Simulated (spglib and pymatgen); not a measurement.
# ErMn$_{12}$ in I4/mmm

Space group I4/mmm (No. 139); a = b = 8.436 Å, c = 4.896 Å, α = β = γ = 90.00°

```csv
atom,site,symmetry,x,y,z
Er,2a,4/mmm,0.0000,0.0000,0.0000
Mn,8j,m2m.,0.0000,0.2303,0.5000
Mn,8f,..2/m,0.2500,0.2500,0.2500
Mn,8i,m2m.,0.0000,0.3714,0.0000
```

The cell is strained by +2 % along [001]; perpendicular directions and fractional coordinates are kept.

**Question.** Which space group has the crystal after this change?

**Answer.** Tetragonal, point group 4/mmm (order 16, from 16), Pearson symbol tI26. Geometry alone; nothing is said of energy. Sites in one of the equivalent settings:

Space group I4/mmm (No. 139); a = 8.436 Å, b = 8.436 Å, c = 4.994 Å, α = 90.00°, β = 90.00°, γ = 90.00°

```json
[
 {"atom": "Er", "site": "2a", "symmetry": "4/mmm", "x": "0.0000", "y": "0.0000", "z": "0.0000"},
 {"atom": "Mn", "site": "8j", "symmetry": "m2m.", "x": "0.0000", "y": "0.2303", "z": "0.5000"},
 {"atom": "Mn", "site": "8f", "symmetry": "..2/m", "x": "0.2500", "y": "0.2500", "z": "0.2500"},
 {"atom": "Mn", "site": "8i", "symmetry": "m2m.", "x": "0.0000", "y": "0.3714", "z": "0.0000"}
]
```

The structure is the DFT-relaxed one (GGA, GGA+U or r2SCAN) of Materials Project entry mp-22482. Worked out with spglib and pymatgen to 0.01 Å.
